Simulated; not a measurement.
The volume per atom in a series of structures.

Cell A: BaZrSe3 (Pnma), 20 atoms in the cell; this is a structure built by hand that this text hasn't matched to a measured one, k-point mesh 5×5×4 on the run's own vectors.
```
CELL_PARAMETERS angstrom
      0.00000     0.00000     7.26906
      7.55425     0.00000     0.00000
      0.00000    10.46645     0.00000
ATOMIC_POSITIONS crystal
  Ba 0.98086 0.43055 0.25000
  Ba 0.51914 0.93055 0.25000
  Ba 0.01914 0.56945 0.75000
  Ba 0.48086 0.06945 0.75000
  Zr 0.00000 0.00000 0.00000
  Zr 0.50000 0.50000 0.50000
  Zr 0.00000 0.00000 0.50000
  Zr 0.50000 0.50000 0.00000
  Se 0.07440 0.00543 0.25000
  Se 0.42560 0.50543 0.25000
  Se 0.92560 0.99457 0.75000
  Se 0.57440 0.49457 0.75000
  Se 0.20067 0.29750 0.53858
  Se 0.29933 0.79750 0.96142
  Se 0.79933 0.70250 0.03858
  Se 0.70067 0.20250 0.46142
  Se 0.79933 0.70250 0.46142
  Se 0.70067 0.20250 0.03858
  Se 0.20067 0.29750 0.96142
  Se 0.29933 0.79750 0.53858
```

Cell B: BaZrSe3 (Pnma), 20 atoms in the cell; this is a cell whose start was taken from, or built on, an entry of a structure database, and that this text hasn't matched to a measured one, k-point mesh 8×4×3 on the run's own vectors.
```xyz
20
Lattice="0.0000 -4.0580 0.0000 -9.1914 0.0000 0.0000 0.0000 0.0000 -15.0445" Properties=species:S:1:pos:R:3 pbc="T T T"
Ba    -8.6209    -1.0145    -4.8936
Ba    -0.5705    -3.0435   -10.1509
Ba    -5.1662    -3.0435   -12.4158
Ba    -4.0252    -1.0145    -2.6287
Zr    -7.6867    -3.0435    -0.8870
Zr    -1.5047    -1.0145   -14.1575
Zr    -6.1004    -1.0145    -8.4092
Zr    -3.0910    -3.0435    -6.6353
Se    -6.1458    -1.0145   -14.9505
Se    -3.0456    -3.0435    -0.0940
Se    -7.6413    -3.0435    -7.4282
Se    -1.5501    -1.0145    -7.6163
Se    -8.9775    -3.0435   -13.4597
Se    -0.2139    -1.0145    -1.5848
Se    -4.8096    -1.0145    -5.9374
Se    -4.3818    -3.0435    -9.1071
Se    -6.5839    -3.0435    -3.2285
Se    -2.6075    -1.0145   -11.8160
Se    -7.2032    -1.0145   -10.7507
Se    -1.9882    -3.0435    -4.2938
```

Cell C: BaZrSe3 (P6₃/mmc), 10 atoms in the cell; this is a cell whose start was taken from, or built on, an entry of a structure database, and that this text hasn't matched to a measured one; metallic (partly filled levels) with PBE, k-point mesh 6×6×6 on the run's own vectors.
```
CELL_PARAMETERS angstrom
      0.00000     0.00000     6.42111
      7.21342     0.00000     0.00000
     -3.60671     6.24701     0.00000
ATOMIC_POSITIONS crystal
  Ba 0.25000 0.66667 0.33333
  Ba 0.75000 0.33333 0.66667
  Zr 0.00000 0.00000 0.00000
  Zr 0.50000 0.00000 0.00000
  Se 0.75000 0.82673 0.65347
  Se 0.25000 0.17327 0.34653
  Se 0.25000 0.17327 0.82673
  Se 0.75000 0.82673 0.17327
  Se 0.75000 0.34653 0.17327
  Se 0.25000 0.65347 0.82673
```

Computed with an electronic-structure code (plane waves, PAW), the program's default PAW set. Each column's cells are at rest at that level. The structures are the rest points that the relaxations reached, not proven lowest. Larger cells are relaxed from a start prepared with the learned potential CHGNet, on a coarser mesh till forces fall under 0.03 eV/Å, which some starts already meet. The meshes named are those of the closing points.

Values (Å³):

```csv
system,PBE,r2SCAN (own geometry)
A,28.74,28.52
B,28.06,27.92
C,28.94,28.97
```

With PBE the value is lowest for B and highest for C. With r2SCAN (own geometry) the value is lowest for B and highest for C.

The program is a code for electronic structure.
